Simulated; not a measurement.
# A ZnS/MgS heterostructure: alignment and tunnelling, part 4 of 4

Is the second crystal in ZnS/MgS a barrier for electrons, for holes, or both? The lead is ZnS zinc blende(111) and the layer set into it MgS zinc blende(111), on a common net of side 3.942 Å (+2.3 % and -2.2 % against typed lattice constants near PBE's). Layer spacings come from each crystal relaxed along the normal on that net, and the joins take the mean spacing. The first steps treat the bulk crystals alone. r2SCAN has lattice constants of its own, so the true strain differs.

r2SCAN DFT, plane waves, PAW files (the session's first sound run).

So far. Step 9 (Transmission through the layer, stack ZnS 12 / MgS 10 …): At the listed wavevectors the lead's channels close after +0.18 eV and open again at +2.49 eV (grid energies). At +2.69 eV, 0.2 eV over the upper of these grid energies, the mean transmission is 0.0062, and at -0.02 eV it is 0.0038. In the worse lead the potential repeats within 37 meV, which the program flags as too much for a lead, so a field runs through the lead, as a polar stacking gives, or the lead is short.

## 13. Relaxing the interfaces

This step: r2SCAN DFT, plane waves, PAW files.

System of this step: ZnS (12) / MgS (6). The cell holds 18 atoms: 9 S, 6 Zn and 3 Mg. Its edges and angles: a = 3.942 Å, b = 3.942 Å, c = 28.213 Å, α = 90.0°, β = 90.0°, γ = 120.0°. Regions: 0: ZnS, 12 atoms (6 S and 6 Zn); 1: MgS, 6 atoms (3 S and 3 Mg). The structure's axis is c.

The stack is relaxed at a fixed cell, since the spacings at the joins were only estimated. The total length stays as laid. The atoms in the middle of the lead are held.

Contents of input.yaml:

```yaml
crystal:
  lattice:
    - [3.942, 0.0, 0.0]
    - [-1.971, 3.4138721417, 0.0]
    - [0.0, 0.0, 28.2126796064]
  atoms:
    - { symbol: S, position: [0.0, 0.0, 0.0] }
    - { symbol: Zn, position: [0.3333333333, 0.6666666667, 0.0251107076] }
    - { symbol: S, position: [0.3333333333, 0.6666666667, 0.1080567018] }
    - { symbol: Zn, position: [0.6666666667, 0.3333333333, 0.1331674095] }
    - { symbol: S, position: [0.6666666667, 0.3333333333, 0.2161134037] }
    - { symbol: Zn, position: [0.0, 0.0, 0.2412241113] }
    - { symbol: S, position: [0.0, 0.0, 0.3241701055] }
    - { symbol: Zn, position: [0.3333333333, 0.6666666667, 0.3492808132] }
    - { symbol: S, position: [0.3333333333, 0.6666666667, 0.4322268074] }
    - { symbol: Zn, position: [0.6666666667, 0.3333333333, 0.457337515] }
    - { symbol: S, position: [0.6666666667, 0.3333333333, 0.5402835092] }
    - { symbol: Zn, position: [0.0, 0.0, 0.5653942169] }
    - { symbol: S, position: [0.0, 0.0, 0.6502270014] }
    - { symbol: Mg, position: [0.3333333333, 0.6666666667, 0.6807273562] }
    - { symbol: S, position: [0.3333333333, 0.6666666667, 0.767446931] }
    - { symbol: Mg, position: [0.6666666667, 0.3333333333, 0.7979472859] }
    - { symbol: S, position: [0.6666666667, 0.3333333333, 0.8846668607] }
    - { symbol: Mg, position: [0.0, 0.0, 0.9151672155] }
kpoints:
  mp_grid: { grid: [8, 8, 1] }
scf:
  occupations: { method: fixed }
  max_iter: 120
hamiltonian:
  xc: r2scan
output:
  eigenvalues: false
  forces: true
relax:
  f_tol: 0.03
  max_steps: 40
  constraints: [{ sites: [2, 3, 4, 5, 6, 7, 8, 9] }]
```

On the command line:

```console
$ dft run input.yaml --threads 4 --pin off --max-ram 8192MiB --backend cpu --events-out ev --progress --plain --runs-dir out
```

Numbers of over 12 decimals in the logs are rounded to 6 here.

Log:

```text
settings of this run that can trade accuracy for cost: output.eigenvalues: false. Do not mix this run's numbers with those of runs without the same settings; the input reference describes each key
[...]
Crystal: 18 atoms, lattice volume = 379.672 Å³
Basis set: ecut = 500 eV, 9553 PW (Γ), exchange–correlation on 120×120×864 points (64 copies of the dense FFT grid, shifted against one another)
Bands: 96, of which v1, the nominal top of the filled ones, is band 78 counted from 1 (77 counted from 0)
Symmetry: 6 space group operations
[...]
k-points: 10 of 64 (time reversal used)
[...]
SCF iter   1: F=—  HF=-33906.842529 eV  |F-HF|=—  |Δ(HF+E_count)|=         —  Δρ=1.27e-2  dr2=3.05e-1  dr2_τ=5.58e-2  ethr=1.77e-3  ⟨swp⟩=4.6  Hψ=2939  notcnv=0  defer=144
[...]
SCF iter   6: F=-33906.902454 eV  HF=-33906.902467 eV  |F-HF|=1.28e-5  |Δ(HF+E_count)|=   2.70e-5  Δρ=6.60e-5  dr2=1.36e-5  dr2_τ=1.35e-7  ethr=1.44e-8  ⟨swp⟩=3.0  Hψ=3915  notcnv=0
SCF 1 converged in 6 iterations: F = -33906.902454 eV  dr2 = 1.36e-5
[...]
relax step   1: F+E_penalty+E_count = -33906.90245438 eV  Δ(F+E_penalty+E_count) = +0.000e0 eV  max|allowed force component| = 4.128e-1 eV/Å  Δτ_max = 0.0000 Å  (6 SCF iters, dr2 threshold 2.25e-5 eV, accepted)
[...]
SCF iter   6: F=-33906.923282 eV  HF=-33906.923282 eV  |F-HF|=7.62e-7  |Δ(HF+E_count)|=   3.44e-6  Δρ=1.93e-5  dr2=2.12e-6  dr2_τ=4.33e-8  ethr=6.83e-9  ⟨swp⟩=4.0  Hψ=3283  notcnv=0
SCF 2 converged in 6 iterations: F = -33906.923282 eV  dr2 = 2.12e-6
relax step   2: F+E_penalty+E_count = -33906.92328236 eV  Δ(F+E_penalty+E_count) = -2.083e-2 eV  max|allowed force component| = 1.429e-1 eV/Å  Δτ_max = 0.0559 Å  (6 SCF iters, dr2 threshold 1.06e-5 eV, accepted)
SCF iter   1: F=—  HF=-33906.921753 eV  |F-HF|=—  |Δ(HF+E_count)|=         —  Δρ=9.70e-4  dr2=3.67e-3  dr2_τ=7.28e-3  ethr=1.55e-5  ⟨swp⟩=5.3  Hψ=2126  notcnv=0  defer=160
[...]
SCF iter   6: F=-33906.925881 eV  HF=-33906.925881 eV  |F-HF|=6.93e-8  |Δ(HF+E_count)|=   2.73e-7  Δρ=8.07e-6  dr2=3.93e-7  dr2_τ=7.49e-9  ethr=8.18e-10  ⟨swp⟩=4.4  Hψ=3352  notcnv=0
SCF 3 converged in 6 iterations: F = -33906.925881 eV  dr2 = 3.93e-7
[...]
relax step   3: F+E_penalty+E_count = -33906.92588133 eV  Δ(F+E_penalty+E_count) = -2.599e-3 eV  max|allowed force component| = 2.428e-2 eV/Å  Δτ_max = 0.0201 Å  (6 SCF iters, dr2 threshold 1.28e-6 eV, accepted)
[...]
SCF iter   3: F=-33906.925881 eV  HF=-33906.925881 eV  |F-HF|=9.94e-8  |Δ(HF+E_count)|=   1.06e-7  Δρ=4.73e-6  dr2=6.46e-8  dr2_τ=7.62e-10  ethr=6.41e-11  ⟨swp⟩=4.7  Hψ=3243  notcnv=0
SCF 4 converged in 3 iterations: F = -33906.925881 eV  dr2 = 6.46e-8
relax step   4: F+E_penalty+E_count = -33906.92588136 eV  Δ(F+E_penalty+E_count) = -2.679e-8 eV  max|allowed force component| = 2.435e-2 eV/Å  Δτ_max = 0.0000 Å  (3 SCF iters, accepted)
[...]
SCF iter   2: F=-33906.925881 eV  HF=-33906.925881 eV  |F-HF|=1.43e-8  |Δ(HF+E_count)|=   2.39e-8  Δρ=1.99e-6  dr2=1.86e-8  dr2_τ=3.78e-10  ethr=4.13e-11  ⟨swp⟩=4.8  Hψ=3084  notcnv=0
SCF 5 converged in 2 iterations: F = -33906.925881 eV  dr2 = 1.86e-8
SCF converged after 2 iterations
Free energy (F): -33906.925881 eV
[...]
Internal energy: -33906.925881 eV  (E = F + TS)
E sigma→0 (E₀):  -33906.925881 eV
Fermi energy:    4.557351 eV
[...]
--- Forces (eV/Å), atoms counted from 1 ---
  atom   1  S     -0.00000000    -0.00000000    -0.02432976
  atom   2  Zn     0.00000000     0.00000000     0.01098442
  atom   3  S     -0.00000000    -0.00000000    -0.00207249
  atom   4  Zn     0.00000000     0.00000000     0.00603082
  atom   5  S     -0.00000000    -0.00000000    -0.01137660
  atom   6  Zn     0.00000000     0.00000000     0.01130474
  atom   7  S     -0.00000000    -0.00000000    -0.01115089
  atom   8  Zn     0.00000000     0.00000000     0.01125517
  atom   9  S     -0.00000000    -0.00000000    -0.01507042
  atom  10  Zn     0.00000000     0.00000000    -0.00668337
  atom  11  S     -0.00000000    -0.00000000     0.01599016
  atom  12  Zn     0.00000000     0.00000000     0.00680365
  atom  13  S     -0.00000000    -0.00000000     0.01743876
  atom  14  Mg     0.00000000     0.00000000    -0.01656582
  atom  15  S     -0.00000000    -0.00000000    -0.01037598
  atom  16  Mg     0.00000000     0.00000000     0.00938840
  atom  17  S     -0.00000000    -0.00000000    -0.01234336
  atom  18  Mg     0.00000000     0.00000000     0.02061793
  max |Σ_I F_I| component: 1.55e-4 eV/Å
--- Relaxed structure (4 steps of the walk, 4 accepted, 0 SCFs on fresh bases) ---
  F+E_penalty+E_count = -33906.92588136 eV   max|allowed force component| = 2.435e-2 eV/Å
  atoms:
    - { symbol: S, position: [-2.982129873407429e-19, 0, -0.000375309] }
    - { symbol: Zn, position: [0.333333, 0.666667, 0.025255] }
    - { symbol: S, position: [0.333333, 0.666667, 0.1080567018] }
    - { symbol: Zn, position: [0.666667, 0.333333, 0.1331674095] }
    - { symbol: S, position: [0.666667, 0.333333, 0.2161134037] }
    - { symbol: Zn, position: [0.0, 0.0, 0.2412241113] }
    - { symbol: S, position: [0.0, 0.0, 0.3241701055] }
    - { symbol: Zn, position: [0.333333, 0.666667, 0.3492808132] }
    - { symbol: S, position: [0.333333, 0.666667, 0.4322268074] }
    - { symbol: Zn, position: [0.666667, 0.333333, 0.457337515] }
    - { symbol: S, position: [0.666667, 0.333333, 0.540154] }
    - { symbol: Zn, position: [0, 0, 0.565471] }
    - { symbol: S, position: [-1.4549067049929848e-18, 0, 0.648396] }
    - { symbol: Mg, position: [0.333333, 0.666667, 0.678189] }
    - { symbol: S, position: [0.333333, 0.666667, 0.765145] }
    - { symbol: Mg, position: [0.666667, 0.333333, 0.795445] }
    - { symbol: S, position: [0.666667, 0.333333, 0.882363] }
    - { symbol: Mg, position: [-2.0988441677508216e-18, 0, 0.912526] }
[...]
```

Run time: 2 min. Hardware: 4 threads of Arm Neoverse N1, shared host; peak memory 1.8 GiB.

Step by step:

```tsv
step	energy less that of the first step (eV)	largest force component (eV/Å)
1	0.0000	0.4128
2	-0.0208	0.1429
3	-0.0234	0.0243
4	-0.0234	0.0244
```

The run keeps the 6 symmetry operations that it works with, so distortions that break them were not tested.

The atoms that moved most (Å):

```tsv
atom	dx	dy	dz	length
Mg18	0.000	0.000	-0.075	0.075
Mg14	0.000	0.000	-0.072	0.072
Mg16	0.000	0.000	-0.071	0.071
S17	0.000	0.000	-0.065	0.065
S15	0.000	0.000	-0.065	0.065
S13	0.000	0.000	-0.052	0.052
S1	0.000	0.000	-0.011	0.011
```

This step gave:

| Property | Result |
| --- | --- |
| free energy | -33906.9259 eV |
| Fermi energy | 4.557 eV |

The largest force component on a free atom ends at 0.024 eV/Å.

## 14. T(E) with relaxed joins, stack ZnS 12 / MgS 6, barrier thickness 9.87 Å

This step: r2SCAN DFT, plane waves, PAW files; ballistic transmission by layer matching, the first crystal as both leads.

T(E) again on the relaxed positions.

Contents of input.yaml:

```yaml
crystal:
  lattice:
    - [3.942, 0.0, 0.0]
    - [-1.971, 3.4138721417, 0.0]
    - [0.0, 0.0, 28.2126796064]
  atoms:
    - { symbol: S, position: [0.0, 0.0, -0.0003753087] }
    - { symbol: Zn, position: [0.3333333333, 0.6666666667, 0.0252545953] }
    - { symbol: S, position: [0.3333333333, 0.6666666667, 0.1080567018] }
    - { symbol: Zn, position: [0.6666666667, 0.3333333333, 0.1331674095] }
    - { symbol: S, position: [0.6666666667, 0.3333333333, 0.2161134037] }
    - { symbol: Zn, position: [0.0, 0.0, 0.2412241113] }
    - { symbol: S, position: [0.0, 0.0, 0.3241701055] }
    - { symbol: Zn, position: [0.3333333333, 0.6666666667, 0.3492808132] }
    - { symbol: S, position: [0.3333333333, 0.6666666667, 0.4322268074] }
    - { symbol: Zn, position: [0.6666666667, 0.3333333333, 0.457337515] }
    - { symbol: S, position: [0.6666666667, 0.3333333333, 0.5401541295] }
    - { symbol: Zn, position: [0.0, 0.0, 0.5654711567] }
    - { symbol: S, position: [0.0, 0.0, 0.6483959641] }
    - { symbol: Mg, position: [0.3333333333, 0.6666666667, 0.678189035] }
    - { symbol: S, position: [0.3333333333, 0.6666666667, 0.765145019] }
    - { symbol: Mg, position: [0.6666666667, 0.3333333333, 0.7954452436] }
    - { symbol: S, position: [0.6666666667, 0.3333333333, 0.8823629498] }
    - { symbol: Mg, position: [0.0, 0.0, 0.9125257664] }
kpoints:
  mp_grid: { grid: [8, 8, 1] }
scf:
  occupations: { method: fixed }
  max_iter: 120
hamiltonian:
  xc: r2scan
output:
  eigenvalues: true
  transmission:
    leads: [[5, 7]]
    kpoints: [[0.0, 0.0]]
    e_range: [-1.5, 4.3]
    de: 0.07
  write_potential: true
  write_density: true
  volumetric_format: npy
```

Log:

```text
[...]
Crystal: 18 atoms, lattice volume = 379.672 Å³
Basis set: ecut = 500 eV, 9553 PW (Γ), exchange–correlation on 120×120×864 points (64 copies of the dense FFT grid, shifted against one another)
Bands: 96, of which v1, the nominal top of the filled ones, is band 78 counted from 1 (77 counted from 0)
Symmetry: 6 space group operations
[...]
k-points: 10 of 64 (time reversal used)
[...]
SCF iter   1: F=—  HF=-33906.866016 eV  |F-HF|=—  |Δ(HF+E_count)|=         —  Δρ=1.28e-2  dr2=3.05e-1  dr2_τ=5.57e-2  ethr=1.77e-3  ⟨swp⟩=4.5  Hψ=3066  notcnv=0  defer=140
[...]
SCF iter   9: F=-33906.925881 eV  HF=-33906.925881 eV  |F-HF|=3.91e-9  |Δ(HF+E_count)|=   9.33e-8  Δρ=2.83e-6  dr2=3.08e-8  dr2_τ=1.13e-9  ethr=6.41e-11  ⟨swp⟩=16.1  Hψ=5242  notcnv=0
SCF 1 converged in 9 iterations: F = -33906.925881 eV  dr2 = 3.08e-8
[...]
transmission: 5 of 41 steps passed
transmission: 13 of 41 steps passed
[...]
transmission: 41 of 41 steps passed
SCF converged after 9 iterations
Free energy (F): -33906.925881 eV
[...]
Internal energy: -33906.925881 eV  (E = F + TS)
E sigma→0 (E₀):  -33906.925881 eV
Fermi energy:    4.557377 eV
[...]
--- Band table (eV; the first three rows and the last of 10) ---
  k-point 0: bands = [... 74 lower, 4.3492, 4.4845, 4.4845, 4.5574, 7.1765, 7.6545, 7.8975, 7.9719, ... 14 higher]
  k-point 1: bands = [... 74 lower, 4.1461, 4.2243, 4.3714, 4.4899, 7.9299, 8.2593, 8.4843, 8.6270, ... 14 higher]
  k-point 2: bands = [... 74 lower, 3.9050, 3.9294, 4.0905, 4.2011, 8.6574, 8.9028, 9.0070, 9.1469, ... 14 higher]
  k-point 9: bands = [... 74 lower, 3.1411, 3.2576, 3.3773, 3.4208, 9.1540, 9.6363, 9.7483, 9.8767, ... 14 higher]
--- Transmission ---
  basis      : 139 plane waves across, 41 finite elements along
  points     : 1, as listed
[...]
channels       : 0.000000e0 a spin
[...]
slowest decay  : 0.1659 /Å at (0.0000, 0.0000)
  junction   : crystal 0 to crystal 0, 11.38 to 36.54 Å
    transmission   : 0.000000e0 a spin
[...]
```

It took 73 s on 4 threads; peak memory 1.8 GiB; 3.7 min of CPU time.

Numbers from this step:

```
gap on the k-mesh                : 2.619 eV
potential step in the lower lead : 16.8 meV
```

One spin. The transmission, mean over the listed wavevectors by energy, zero at the highest filled level on the SCF mesh:

```tsv
energy (eV)	transmission, mean over the listed wavevectors
-1.50	0.611
-1.29	0.418
-1.08	0.287
-0.94	0.294
-0.87	0.853
-0.73	0.171
-0.52	0.118
-0.31	0.0828
-0.10	0.0511
-0.03	0.0406
0.11	0.0184
0.25	0
0.46	0
0.67	0
0.88	0
1.09	0
1.30	0
1.44	0
1.65	0
1.86	0
2.07	0
2.28	0
2.49	0
2.63	0.103
2.84	0.185
3.05	0.237
3.26	0.267
3.47	0.150
3.68	0
3.82	0
4.03	0
4.24	0
```

At the listed wavevectors the lead's channels close after +0.18 eV and open again at +2.56 eV (grid energies). At +2.76 eV, 0.2 eV over the upper of these grid energies, the mean transmission is 0.16, and at -0.02 eV it is 0.039. In the worse lead the potential repeats within 17 meV, which the program lets pass.

## 15. A repeat with changed settings

This step: r2SCAN DFT, plane waves, PAW files; ballistic transmission by layer matching, the first crystal as both leads; changed: kpoints.KSPACING = 60.

System of this step: ZnS (12) / MgS (2). The cell holds 14 atoms: 7 S, 6 Zn and 1 Mg. Cell: a = 3.942 Å, b = 3.942 Å, c = 21.718 Å, α = 95.2°, β = 84.8°, γ = 120.0°. Regions: 0: ZnS, 12 atoms (6 S and 6 Zn); 1: MgS, 2 atoms (1 S and 1 Mg). The structure's axis is c.

This run repeats an earlier one, its twin (the barrier run, ZnS 12 / MgS 2), with one setting changed (kpoints.KSPACING; files written aside). The setting was drawn as a possible misstep, on purpose. Where the input is shown as a difference, that is against the step before, not the twin.

Contents of input.yaml:

```yaml
crystal:
  lattice:
    - [3.942, 0.0, 0.0]
    - [-1.971, 3.4138721417, 0.0]
    - [1.971, -1.1379573806, 21.5985029697]
  atoms:
    - { symbol: S, position: [0.0, 0.0, 0.0] }
    - { symbol: Zn, position: [0.3223998541, 0.6776001459, 0.0328004376] }
    - { symbol: S, position: [0.2862842529, 0.7137157471, 0.1411472412] }
    - { symbol: Zn, position: [0.6086841071, 0.3913158929, 0.1739476788] }
    - { symbol: S, position: [0.5725685059, 0.4274314941, 0.2822944824] }
    - { symbol: Zn, position: [-0.10503164, 0.10503164, 0.3150949201] }
    - { symbol: S, position: [-0.1411472412, 0.1411472412, 0.4234417236] }
    - { symbol: Zn, position: [0.1812526129, 0.8187473871, 0.4562421613] }
    - { symbol: S, position: [0.1451370117, 0.8548629883, 0.5645889649] }
    - { symbol: Zn, position: [0.4675368658, 0.5324631342, 0.5973894025] }
    - { symbol: S, position: [0.4314212646, 0.5685787354, 0.7057362061] }
    - { symbol: Zn, position: [-0.2461788812, 0.2461788812, 0.7385366437] }
    - { symbol: S, position: [-0.2831160117, 0.2831160117, 0.8493480352] }
    - { symbol: Mg, position: [0.0369371305, 0.9630628695, 0.8891886085] }
kpoints:
  mp_grid: { grid: [8, 8, 1] }
  KSPACING: 60
scf:
  occupations: { method: fixed }
  max_iter: 120
hamiltonian:
  xc: r2scan
output:
  eigenvalues: true
  transmission:
    leads: [[5, 7]]
    kpoints: [[0.0, 0.0]]
    e_range: [-1.5, 4.3]
    de: 0.07
  write_potential: true
  write_density: true
  volumetric_format: npy
```

Log:

```text
Error: YAML parse error: error: line 23 column 3: unknown field `KSPACING`, expected one of mp_grid, list, band_path, initial_grid, further_shifts
  --> <input>:23:3
   |
21 | kpoints:
22 |   mp_grid: { grid: [8, 8, 1] }
23 |   KSPACING: 60
   |   ^ unknown field `KSPACING`, expected one of mp_grid, list, band_path, initial_grid, further_shifts
24 | scf:
25 |   occupations: { method: fixed }
   |
```

Run time: 0.05 s. Hardware: 4 threads; peak memory 0.02 GiB.

The run ended with an error.

The program's message: “Error: YAML parse error: error: line 23 column 3: unknown field `KSPACING`, expected one of mp_grid, list, band_path, initial_grid, further_shifts”

The change that led to it: kpoints.KSPACING = 60.

## 16. What came out

| Item | Value |
| --- | --- |
| valence-band offset (barrier less lead) | -0.829 eV |
| conduction-band offset (barrier less lead) | 1.06 eV |

On joins as laid the valence offset is -0.83 eV and the conduction offset +1.06 eV. The second crystal's gap straddles the lead's (type I), so it is a barrier for electrons and for holes. The averaged potential climbs by up to 0.083 eV across a window, a built-in field, so the offset depends on where it is read. Relaxing the joins moves the cell's gap from 2.61 to 2.62 eV. The offsets join the lowest edges, whatever their valley, so carriers of one wavevector can meet a higher barrier. r2SCAN still narrows gaps, if less than LDA and GGA do, and that error enters the offsets. The transmission is the mean over the listed wavevectors alone, without spin-orbit coupling.

[Logs are printed without paths, hosts, clocks, repeated set-up lines and the standing remarks that a program may print on its own settings, such as how far it seeks lower states.]

[Hosts, paths, dates, database ids (printed as entryN), source tags and the programs' standing remarks are cut or masked in the printed files.]
